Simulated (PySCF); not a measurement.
Gas-phase reaction: 2 HCOOH + 2 C2H5OH + H2 = 6 CH2OH

Method: PySCF energies plus ideal-gas RRHO corrections (1 bar). 'Table' is the NASA 1993 thermochemical table (part measured, part estimated). † marks an energy on the PBE0/def2-TZVP geometry and frequencies. CCSD(T) freezes the core. Open shells (unrestricted): CH2OH (multiplicity 2); the rest are closed-shell singlets. CCSD(T) isn't extrapolated to the basis-set limit. The table's entry may be an old estimate for CH2OH (not checked at source).

CCSD(T)/def2-SVP† gives ΔH°(298 K) = 1149.1 kJ.

Problem. What does HF/def2-TZVP† give, and where does the table lie?

Solution. HF/def2-TZVP†: 829.3 kJ. Table: 1173.6 kJ.
